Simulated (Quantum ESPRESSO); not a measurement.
## Convergence series on SrF₂ (Fm-3m, 3 atoms in the cell)

```
SrF2
1.0
    0.00000     2.93205     2.93205
    2.93205     0.00000     2.93205
    2.93205     2.93205     0.00000
Sr F
1 2
Direct
  0.00000   0.00000   0.00000
  0.75000   0.75000   0.75000
  0.25000   0.25000   0.25000
```

Method of the run: PBE, PSlibrary PAW (PBE) pseudopotentials (plane waves; Quantum ESPRESSO).

The starting cell comes from a database of computed structures (which also holds hypothetical and non-ambient phases and stackings), without a prior relaxation at this level. Its lattice was rescaled by a random factor within 2.5 % of one. The shifted mesh does not hold Γ, so a gap read on it misses any band edge there.

Held fixed: ecutwfc = 55 Ry; occupations = smearing; smearing = gaussian; degauss = 0.0036749 Ry; potentials = {Sr: Sr.pbe-spn-kjpaw_psl.1.0.0.UPF, F: F.pbe-n-kjpaw_psl.1.0.0.UPF}; K_POINTS = automatic 8 8 8 1 1 1; conv_thr = 1e-10 Ry; mixing_beta = 0.4.

ΔF is the free energy per atom less that of the last row (880 Ry).

The series runs over ecutrho = 110 Ry; 165 Ry; 220 Ry; 275 Ry; 330 Ry; 385 Ry; 440 Ry; 550 Ry; 660 Ry; 880 Ry.

**Question.** From which setting on does the pressure stay within 1 GPa of the last one?

**Answer.** From ecutrho = 165 Ry on; the one before it is off by 1.9 GPa. The value it settles on is -0.6 GPa at this level of theory and with the other settings as held.

**Question.** From which setting on does the gap on the mesh stay within 0.01 eV of the last one?

**Answer.** From ecutrho = 165 Ry on; the one before it is off by 0.24 eV. The value it settles on is 6.873 eV at this level of theory and with the other settings as held.

| ecutrho | ΔF (meV/atom) | pressure (GPa) | gap on the mesh (eV) | iterations |
|---|---|---|---|---|
| 110 Ry | -46.1 | 1.28 | 6.637 | 12 |
| 165 Ry | -0.07 | -0.54 | 6.872 | 10 |
| 220 Ry | -0.83 | -0.53 | 6.870 | 10 |
| 275 Ry | -0.10 | -0.58 | 6.873 | 10 |
| 330 Ry | -0.21 | -0.58 | 6.872 | 10 |
| 385 Ry | -0.03 | -0.58 | 6.873 | 10 |
| 440 Ry | -0.06 | -0.59 | 6.873 | 10 |
| 550 Ry | 0.00 | -0.58 | 6.873 | 10 |
| 660 Ry | -0.02 | -0.58 | 6.873 | 10 |
| 880 Ry | 0.00 | -0.58 | 6.873 | 10 |

Gaps are taken between levels on the mesh.
